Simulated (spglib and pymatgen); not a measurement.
ZrB4Ir3: a form to analyse

This cell was written in a non-standard basis with a shifted origin.

```cif
data_B8Ir6Zr2
_chemical_formula_sum 'B8 Ir6 Zr2'
_space_group_name_H-M_alt 'P 1'
_space_group_IT_number 1
_cell_length_a 7.60612
_cell_length_b 3.52591
_cell_length_c 7.60612
_cell_angle_alpha 90.000
_cell_angle_beta 60.000
_cell_angle_gamma 90.000
loop_
_space_group_symop_operation_xyz
  'x, y, z'
loop_
_atom_site_label
_atom_site_type_symbol
_atom_site_fract_x
_atom_site_fract_y
_atom_site_fract_z
_atom_site_occupancy
B1 B 0.65328 0.81463 0.97028 1
B2 B 0.80937 0.81463 0.46845 1
B3 B 0.60247 0.31463 0.57373 1
B4 B 0.20592 0.06463 0.02109 1
B5 B 0.15512 0.81463 0.62454 1
B6 B 0.75857 0.31463 0.07190 1
B7 B 0.20592 0.56463 0.02109 1
B8 B 0.25673 0.31463 0.41764 1
Ir1 Ir 0.13159 0.81463 0.35263 1
Ir2 Ir 0.94872 0.81463 0.94676 1
Ir3 Ir 0.46313 0.31463 0.09542 1
Ir4 Ir 0.28025 0.31463 0.68955 1
Ir5 Ir 0.87439 0.31463 0.27830 1
Ir6 Ir 0.53746 0.81463 0.76388 1
Zr1 Zr 0.87259 0.31463 0.68776 1
Zr2 Zr 0.53926 0.81463 0.35442 1
```

Task: Reduce this cell to its standard setting and name the space group.

Result: Hexagonal, point group 6/m, Pearson symbol hP16; the primitive cell holds 16 atoms. Sites, in one of the equivalent choices of origin:

Space group P6₃/m (No. 176); a = b = 7.606 Å, c = 3.526 Å, α = β = 90.00°, γ = 120.00°

```json
[
 {"atom": "Zr", "site": "2c", "symmetry": "-6..", "x": "0.3333", "y": "0.6667", "z": "0.2500"},
 {"atom": "B", "site": "6h", "symmetry": "m..", "x": "0.6034", "y": "0.0508", "z": "0.2500"},
 {"atom": "B", "site": "2b", "symmetry": "-3..", "x": "0.0000", "y": "0.0000", "z": "0.0000"},
 {"atom": "Ir", "site": "6h", "symmetry": "m..", "x": "0.3315", "y": "0.0743", "z": "0.2500"}
]
```

Coordinates from mp-1190085 of the Materials Project (computed, not measured). (spglib and pymatgen; tolerance 0.01 Å.)
